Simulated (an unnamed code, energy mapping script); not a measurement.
## FeCl: J from the energies of magnetic orders

Wanted: the magnetic order of FeCl, its couplings and an estimate of its ordering temperature, by LDA+U (5.4 eV).

Program: the unnamed code. Level of theory: LDA with U = 5.4 eV on Fe d, ortho-atomic projectors, cold occupations, SCF threshold 1e-05 eV, D3(BJ) dispersion; plane waves, U on orthogonalised atomic orbitals unless named otherwise, collinear spin, no spin–orbit coupling. Results are calculated unless marked as measured.

Report form: the programs' logs are mostly left out.

### Step 1. The structure

Symmetry: F-43m, No. 216, cubic system. The conventional cell has a = 5.678 Å, b = 5.678 Å, c = 5.678 Å, α = 90.00°, β = 90.00°, γ = 90.00°. Nearest to Fe lie 4 Cl at 2.46 Å. Cl has 4 Fe at 2.46 Å nearest. invented: CuI (F-43m) with Cl for I, Fe for Cu. Farther neighbours and most contacts between anions are not listed.

This cell was built for the study (invented: CuI (F-43m) with Cl for I, Fe for Cu), not taken from an experiment; the compound need not form in this structure.

The cell was relaxed beforehand in the unnamed code under PBE with U = 4.5 eV on Fe d, ortho-atomic projectors, from parallel moments.

The U corrects the self-interaction that lets semilocal functionals spread d and f electrons too far. Its value here is typed, not computed. Settings are also changed on purpose: cold occupations, SCF threshold 1e-05 eV, D3(BJ) dispersion.

### Step 2. A run to fix the orbital filling

A corrected shell can settle in several orbital fillings. One parallel run, with an occupation width a fifth wider than the orders use, therefore is to supply the occupation matrices. All orders start from them.

Contents of input.yaml:

```yaml
crystal:
  lattice:
    - [0.0, 2.839141712, 2.839141712]
    - [2.839141712, 0.0, 2.839141712]
    - [2.839141712, 2.839141712, 0.0]
  atoms:
    - { symbol: Fe, position: [0.25, 0.25, 0.25], spin: 4.0 }
    - { symbol: Cl, position: [0.0, 0.0, 0.0] }
magnetization:
  spin_polarized: true
kpoints:
  mp_grid: { grid: [8, 8, 8] }
hamiltonian:
  xc: lda
  hubbard:
    sites: [{ species: Fe, l: d, u_eff: 5.4 }]
    projectors: ortho-atomic
  dispersion: d3bj
scf:
  occupations: { method: cold, width: 0.06 }
  convergence: { dr2_threshold: 1.0e-05 }
output:
  eigenvalues: true
```

Started as:

```sh
$ dft run input.yaml --threads 4 --pin off --max-ram 8192MiB --backend cpu --events-out ev --progress --plain --runs-dir out
```

It took 2.6 s on 4 threads of Arm Neoverse V2, shared host; peak memory 0.34 GiB.

Residual by cycle:

cycle, log10 residual and a bar from the least value:
```
        1        1.3 ##############################
        3       -0.1 #########################
        4       -0.1 #########################
        6       -1.0 ######################
        8       -3.0 ###############
       10       -2.3 #################
       11       -3.0 ###############
       13       -4.1 ##########
       15        0.2 ##########################
       17       -5.0 ########
       18       -5.2 #######
       20       -7.1
```

The run finished with changed settings (occ = "cold", dr2 = 1e-05 and disp = "d3bj"); it serves as a test.

### Step 3. Run 1 (parallel; cell A, 4 atoms)

The parallel order is the zero of energy for this cell and mesh.

Contents of input.yaml:

```yaml
crystal:
  lattice:
    - [0.0, -2.839141712, -2.839141712]
    - [0.0, 2.839141712, -2.839141712]
    - [5.678283424, 0.0, 0.0]
  atoms:
    - { symbol: Fe, position: [0.0, 0.5, 0.75], spin: 4.0 }
    - { symbol: Fe, position: [0.5, 0.0, 0.25], spin: 4.0 }
    - { symbol: Cl, position: [0.5, 0.5, 0.5] }
    - { symbol: Cl, position: [0.0, 0.0, 0.0] }
magnetization:
  spin_polarized: true
kpoints:
  mp_grid: { grid: [7, 7, 5] }
hamiltonian:
  xc: lda
  hubbard:
    sites:
      - { species: Fe, l: d, u_eff: 5.4 }
      - { site: 0, l: d, u_eff: 5.4, starting_ns: [{ spin: up, occupation_matrix: fe1_major }, { spin: down, occupation_matrix: fe1_minor }] }
      - { site: 1, l: d, u_eff: 5.4, starting_ns: [{ spin: up, occupation_matrix: fe1_major }, { spin: down, occupation_matrix: fe1_minor }] }
    projectors: ortho-atomic
    occupation_matrices:
      fe1_major:
        matrix:
          - [0.987, 0.0, 0.0, 0.0, 0.0]
          - [0.0, 0.987, 0.0, 0.0, 0.0]
          - [0.0, 0.0, 0.987, 0.0, 0.0]
          - [0.0, 0.0, 0.0, 0.987, 0.0]
          - [0.0, 0.0, 0.0, 0.0, 0.987]
      fe1_minor:
        matrix:
          - [0.968, 0.0, 0.0, 0.0, 0.0]
          - [0.0, 0.031, 0.0, 0.0, 0.0]
          - [0.0, 0.0, 0.031, 0.0, 0.0]
          - [0.0, 0.0, 0.0, 0.968, 0.0]
          - [0.0, 0.0, 0.0, 0.0, 0.031]
  dispersion: d3bj
scf:
  occupations: { method: cold, width: 0.05 }
  convergence: { dr2_threshold: 1.0e-05 }
output:
  eigenvalues: true
```

The job ended after 7.5 s (4 threads; peak memory 0.42 GiB).

The run ends ferromagnetic.

### Step 4. Order 2: compensated +−, cell A of 4 atoms

This order reverses 8 of the 12 neighbours at 4.01 Å, 0 of the 6 neighbours at 5.68 Å and 16 of the 24 neighbours at 6.95 Å, counted for an average magnetic atom.

input.yaml: that of step 3 with these lines changed.

```diff
@@ -7,3 +7,3 @@
     - { symbol: Fe, position: [0.0, 0.5, 0.75], spin: 4.0 }
-    - { symbol: Fe, position: [0.5, 0.0, 0.25], spin: 4.0 }
+    - { symbol: Fe, position: [0.5, 0.0, 0.25], spin: -4.0 }
     - { symbol: Cl, position: [0.5, 0.5, 0.5] }
@@ -20,3 +20,3 @@
       - { site: 0, l: d, u_eff: 5.4, starting_ns: [{ spin: up, occupation_matrix: fe1_major }, { spin: down, occupation_matrix: fe1_minor }] }
-      - { site: 1, l: d, u_eff: 5.4, starting_ns: [{ spin: up, occupation_matrix: fe1_major }, { spin: down, occupation_matrix: fe1_minor }] }
+      - { site: 1, l: d, u_eff: 5.4, starting_ns: [{ spin: up, occupation_matrix: fe1_minor }, { spin: down, occupation_matrix: fe1_major }] }
     projectors: ortho-atomic
```

It took 6.8 s on 4 threads; peak memory 0.43 GiB.

The run ends antiferromagnetic, 16.97 meV a magnetic atom below the parallel order of its cell.

### Step 5. Order 3: parallel, cell B of 4 atoms

The parallel order again, as the reference for this cell.

This run holds the same structure in another cell (c 5.678 → 6.954 Å, α 90.0 → 73.2°, β 90.0 → 73.2°, γ 90.0 → 60.0°).

input.yaml: that of step 4 with these lines changed.

```diff
@@ -3,7 +3,7 @@
     - [0.0, -2.839141712, -2.839141712]
-    - [0.0, 2.839141712, -2.839141712]
-    - [5.678283424, 0.0, 0.0]
+    - [-2.839141712, 0.0, -2.839141712]
+    - [2.839141712, 2.839141712, -5.678283424]
   atoms:
-    - { symbol: Fe, position: [0.0, 0.5, 0.75], spin: 4.0 }
-    - { symbol: Fe, position: [0.5, 0.0, 0.25], spin: -4.0 }
+    - { symbol: Fe, position: [0.125, 0.125, 0.625], spin: 4.0 }
+    - { symbol: Fe, position: [0.625, 0.625, 0.125], spin: 4.0 }
     - { symbol: Cl, position: [0.5, 0.5, 0.5] }
@@ -13,3 +13,3 @@
 kpoints:
-  mp_grid: { grid: [7, 7, 5] }
+  mp_grid: { grid: [8, 8, 8] }
 hamiltonian:
@@ -20,3 +20,3 @@
       - { site: 0, l: d, u_eff: 5.4, starting_ns: [{ spin: up, occupation_matrix: fe1_major }, { spin: down, occupation_matrix: fe1_minor }] }
-      - { site: 1, l: d, u_eff: 5.4, starting_ns: [{ spin: up, occupation_matrix: fe1_minor }, { spin: down, occupation_matrix: fe1_major }] }
+      - { site: 1, l: d, u_eff: 5.4, starting_ns: [{ spin: up, occupation_matrix: fe1_major }, { spin: down, occupation_matrix: fe1_minor }] }
     projectors: ortho-atomic
```

Run time: 14 s. Hardware: 4 threads; peak memory 0.57 GiB; 53 s of CPU time.

The run ends ferromagnetic. For each magnetic atom its energy differs from the parallel run of the first cell by -0.01 meV, an error that one common reference would have brought in.

### Step 6. Compensated +− start in cell B (4 atoms)

This order reverses 6 of the 12 neighbours at 4.01 Å, 6 of the 6 neighbours at 5.68 Å and 12 of the 24 neighbours at 6.95 Å, counted for an average magnetic atom.

input.yaml: that of step 5 with these lines changed.

```diff
@@ -7,3 +7,3 @@
     - { symbol: Fe, position: [0.125, 0.125, 0.625], spin: 4.0 }
-    - { symbol: Fe, position: [0.625, 0.625, 0.125], spin: 4.0 }
+    - { symbol: Fe, position: [0.625, 0.625, 0.125], spin: -4.0 }
     - { symbol: Cl, position: [0.5, 0.5, 0.5] }
@@ -20,3 +20,3 @@
       - { site: 0, l: d, u_eff: 5.4, starting_ns: [{ spin: up, occupation_matrix: fe1_major }, { spin: down, occupation_matrix: fe1_minor }] }
-      - { site: 1, l: d, u_eff: 5.4, starting_ns: [{ spin: up, occupation_matrix: fe1_major }, { spin: down, occupation_matrix: fe1_minor }] }
+      - { site: 1, l: d, u_eff: 5.4, starting_ns: [{ spin: up, occupation_matrix: fe1_minor }, { spin: down, occupation_matrix: fe1_major }] }
     projectors: ortho-atomic
```

Run time: 13 s. Hardware: 4 threads; peak memory 0.59 GiB.

The run ends antiferromagnetic, 13.58 meV a magnetic atom below the parallel order of its cell.

### Step 7. Run 5 (parallel; cell C, 6 atoms)

Contents of input.yaml:

```yaml
crystal:
  lattice:
    - [0.0, -2.839141712, -2.839141712]
    - [-5.678283424, 0.0, 0.0]
    - [2.839141712, 5.678283424, -2.839141712]
  atoms:
    - { symbol: Fe, position: [0.166666667, 0.416666667, 0.333333333], spin: 4.0 }
    - { symbol: Fe, position: [0.833333333, 0.083333333, 0.666666667], spin: 4.0 }
    - { symbol: Fe, position: [0.5, 0.75, 0.0], spin: 4.0 }
    - { symbol: Cl, position: [0.666666667, 0.666666667, 0.333333333] }
    - { symbol: Cl, position: [0.333333333, 0.333333333, 0.666666667] }
    - { symbol: Cl, position: [0.0, 0.0, 0.0] }
magnetization:
  spin_polarized: true
kpoints:
  mp_grid: { grid: [7, 7, 7] }
hamiltonian:
  xc: lda
  hubbard:
    sites:
      - { species: Fe, l: d, u_eff: 5.4 }
      - { site: 0, l: d, u_eff: 5.4, starting_ns: [{ spin: up, occupation_matrix: fe1_major }, { spin: down, occupation_matrix: fe1_minor }] }
      - { site: 1, l: d, u_eff: 5.4, starting_ns: [{ spin: up, occupation_matrix: fe1_major }, { spin: down, occupation_matrix: fe1_minor }] }
      - { site: 2, l: d, u_eff: 5.4, starting_ns: [{ spin: up, occupation_matrix: fe1_major }, { spin: down, occupation_matrix: fe1_minor }] }
    projectors: ortho-atomic
    occupation_matrices:
      fe1_major:
        matrix:
          - [0.987, 0.0, 0.0, 0.0, 0.0]
          - [0.0, 0.987, 0.0, 0.0, 0.0]
          - [0.0, 0.0, 0.987, 0.0, 0.0]
          - [0.0, 0.0, 0.0, 0.987, 0.0]
          - [0.0, 0.0, 0.0, 0.0, 0.987]
      fe1_minor:
        matrix:
          - [0.968, 0.0, 0.0, 0.0, 0.0]
          - [0.0, 0.031, 0.0, 0.0, 0.0]
          - [0.0, 0.0, 0.031, 0.0, 0.0]
          - [0.0, 0.0, 0.0, 0.968, 0.0]
          - [0.0, 0.0, 0.0, 0.0, 0.031]
  dispersion: d3bj
scf:
  occupations: { method: cold, width: 0.05 }
  convergence: { dr2_threshold: 1.0e-05 }
output:
  eigenvalues: true
```

Run time: 33 s. Hardware: 4 threads; peak memory 0.9 GiB.

The run ends ferromagnetic. For each magnetic atom its energy differs from the parallel run of the first cell by -0.01 meV, an error that one common reference would have brought in.

### Step 8. Run 6 (uncompensated ++−; cell C, 6 atoms)

This order reverses 6.67 of the 12 neighbours at 4.01 Å, 2.67 of the 6 neighbours at 5.68 Å and 8 of the 24 neighbours at 6.95 Å, counted for an average magnetic atom.

input.yaml: that of step 7 with these lines changed.

```diff
@@ -8,3 +8,3 @@
     - { symbol: Fe, position: [0.833333333, 0.083333333, 0.666666667], spin: 4.0 }
-    - { symbol: Fe, position: [0.5, 0.75, 0.0], spin: 4.0 }
+    - { symbol: Fe, position: [0.5, 0.75, 0.0], spin: -4.0 }
     - { symbol: Cl, position: [0.666666667, 0.666666667, 0.333333333] }
@@ -23,3 +23,3 @@
       - { site: 1, l: d, u_eff: 5.4, starting_ns: [{ spin: up, occupation_matrix: fe1_major }, { spin: down, occupation_matrix: fe1_minor }] }
-      - { site: 2, l: d, u_eff: 5.4, starting_ns: [{ spin: up, occupation_matrix: fe1_major }, { spin: down, occupation_matrix: fe1_minor }] }
+      - { site: 2, l: d, u_eff: 5.4, starting_ns: [{ spin: up, occupation_matrix: fe1_minor }, { spin: down, occupation_matrix: fe1_major }] }
     projectors: ortho-atomic
```

Wall time 31 s (4 threads); peak memory 0.93 GiB.

The run ends ferrimagnetic, 14.69 meV a magnetic atom below the parallel order of its cell.

### Step 9. Run 7 (parallel; cell D, 6 atoms)

This run holds the same structure in another cell (b 5.678 → 4.015 Å, c 6.954 → 8.978 Å, α 114.1 → 102.9°, β 106.8 → 102.9°).

Contents of input.yaml:

```yaml
crystal:
  lattice:
    - [0.0, 2.839141712, 2.839141712]
    - [0.0, 2.839141712, -2.839141712]
    - [-8.517425136, -2.839141712, 0.0]
  atoms:
    - { symbol: Fe, position: [0.416666667, 0.916666667, 0.833333333], spin: 4.0 }
    - { symbol: Fe, position: [0.75, 0.25, 0.5], spin: 4.0 }
    - { symbol: Fe, position: [0.083333333, 0.583333333, 0.166666667], spin: 4.0 }
    - { symbol: Cl, position: [0.0, 0.0, 0.0] }
    - { symbol: Cl, position: [0.333333333, 0.333333333, 0.666666667] }
    - { symbol: Cl, position: [0.666666667, 0.666666667, 0.333333333] }
magnetization:
  spin_polarized: true
kpoints:
  mp_grid: { grid: [7, 7, 7] }
hamiltonian:
  xc: lda
  hubbard:
    sites:
      - { species: Fe, l: d, u_eff: 5.4 }
      - { site: 0, l: d, u_eff: 5.4, starting_ns: [{ spin: up, occupation_matrix: fe1_major }, { spin: down, occupation_matrix: fe1_minor }] }
      - { site: 1, l: d, u_eff: 5.4, starting_ns: [{ spin: up, occupation_matrix: fe1_major }, { spin: down, occupation_matrix: fe1_minor }] }
      - { site: 2, l: d, u_eff: 5.4, starting_ns: [{ spin: up, occupation_matrix: fe1_major }, { spin: down, occupation_matrix: fe1_minor }] }
    projectors: ortho-atomic
    occupation_matrices:
      fe1_major:
        matrix:
          - [0.987, 0.0, 0.0, 0.0, 0.0]
          - [0.0, 0.987, 0.0, 0.0, 0.0]
          - [0.0, 0.0, 0.987, 0.0, 0.0]
          - [0.0, 0.0, 0.0, 0.987, 0.0]
          - [0.0, 0.0, 0.0, 0.0, 0.987]
      fe1_minor:
        matrix:
          - [0.968, 0.0, 0.0, 0.0, 0.0]
          - [0.0, 0.031, 0.0, 0.0, 0.0]
          - [0.0, 0.0, 0.031, 0.0, 0.0]
          - [0.0, 0.0, 0.0, 0.968, 0.0]
          - [0.0, 0.0, 0.0, 0.0, 0.031]
  dispersion: d3bj
scf:
  occupations: { method: cold, width: 0.05 }
  convergence: { dr2_threshold: 1.0e-05 }
output:
  eigenvalues: true
```

It took 21 s on 4 threads; peak memory 0.69 GiB.

The run ends ferromagnetic. For each magnetic atom its energy differs from the parallel run of the first cell by 0.00 meV, an error that one common reference would have brought in.

### Step 10. Run 8 (uncompensated ++−; cell D, 6 atoms)

This order reverses 5.33 of the 12 neighbours at 4.01 Å, 1.33 of the 6 neighbours at 5.68 Å and 16 of the 24 neighbours at 6.95 Å, counted for an average magnetic atom.

input.yaml: that of step 9 with these lines changed.

```diff
@@ -8,3 +8,3 @@
     - { symbol: Fe, position: [0.75, 0.25, 0.5], spin: 4.0 }
-    - { symbol: Fe, position: [0.083333333, 0.583333333, 0.166666667], spin: 4.0 }
+    - { symbol: Fe, position: [0.083333333, 0.583333333, 0.166666667], spin: -4.0 }
     - { symbol: Cl, position: [0.0, 0.0, 0.0] }
@@ -23,3 +23,3 @@
       - { site: 1, l: d, u_eff: 5.4, starting_ns: [{ spin: up, occupation_matrix: fe1_major }, { spin: down, occupation_matrix: fe1_minor }] }
-      - { site: 2, l: d, u_eff: 5.4, starting_ns: [{ spin: up, occupation_matrix: fe1_major }, { spin: down, occupation_matrix: fe1_minor }] }
+      - { site: 2, l: d, u_eff: 5.4, starting_ns: [{ spin: up, occupation_matrix: fe1_minor }, { spin: down, occupation_matrix: fe1_major }] }
     projectors: ortho-atomic
```

The job ended after 22 s (4 threads; peak memory 0.72 GiB; 84 s of CPU time).

The run ends ferrimagnetic, 11.36 meV a magnetic atom below the parallel order of its cell.

(Part 1 of 2 ends here.)

[Logs and program files are shortened in this print: banners, set-up blocks, solver, clock and traceback lines can be left out without a mark of their own.]

[Logs are printed without paths, hosts, clocks, repeated set-up lines and the standing remarks that a program may print on its own settings, such as how far it seeks lower states.]

[Hosts, paths, dates, database ids (printed as entryN), source tags and the programs' standing remarks are cut or masked in the printed files.]

[Where a cell is said to come from a database of computed structures, the database is the Materials Project.]
